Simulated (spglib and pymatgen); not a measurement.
Total pair distribution g(r) of the ideal crystal, all pairs weighted alike, broadened by a Gaussian of σ = 0.08 Å:

```
r (Å) | g(r)
      1.8 |  0.00
      1.9 |  0.01
      2.0 | ## 0.24
      2.1 | ############ 1.78
      2.2 | ################### 2.84
      2.3 | ###### 0.96
      2.4 |  0.07
      2.5 |  0.00
      2.6 |  0.00
      2.7 |  0.00
      2.8 |  0.00
      2.9 |  0.00
      3.0 |  0.00
      3.1 |  0.02
      3.2 | # 0.20
      3.3 | ##### 0.68
      3.4 | ############ 1.79
      3.5 | ########################### 4.11
      3.6 | ############################## 4.50
      3.7 | ########### 1.59
      3.8 | #### 0.67
      3.9 | ####### 1.00
      4.0 | ########### 1.58
      4.1 | ########### 1.62
      4.2 | ####### 1.05
      4.3 | ###### 0.84
      4.4 | #### 0.57
      4.5 | ### 0.44
      4.6 | #### 0.65
      4.7 | ##### 0.72
      4.8 | ### 0.48
      4.9 | ### 0.49
      5.0 | ### 0.50
      5.1 | ### 0.52
      5.2 | ##### 0.68
      5.3 | ##### 0.80
      5.4 | ######### 1.40
      5.5 | ########## 1.51
      5.6 | ######## 1.17
      5.7 | ###### 0.88
      5.8 | #### 0.64
      5.9 | ### 0.43
      6.0 | ##### 0.80
```

Pick the candidate that matches the pair distribution.
(A) RbCr3S5, C2/m (No. 12), a = 19.5776 Å, b = 3.5330 Å, c = 12.2193 Å, α = γ = 90.00°, β = 122.87°
(B) Rb4In2S5, P-1 (No. 2), a = 7.6534 Å, b = 9.4085 Å, c = 10.9142 Å, α = 72.95°, β = 70.92°, γ = 85.63°
(C) Rb2MoS4, Pnma (No. 62), a = 9.7642 Å, b = 7.0615 Å, c = 12.5319 Å, α = β = γ = 90.00°
(D) Li2Mo3S4, P1 (No. 1), a = 6.6716 Å, b = 6.6836 Å, c = 6.7108 Å, α = 95.92°, β = 93.72°, γ = 94.73°

C, Rb2MoS4, Pnma (No. 62), a = 9.7642 Å, b = 7.0615 Å, c = 12.5319 Å, α = β = γ = 90.00°

Other candidates: Li2Mo3S4, DFT-relaxed, Materials Project mp-675779; Rb4In2S5, DFT-relaxed, Materials Project mp-27670; RbCr3S5, DFT-relaxed, Materials Project mp-616544.

Coordinates from mp-18612 of the Materials Project (computed, not measured). Analysis: spglib and pymatgen, 0.01 Å.
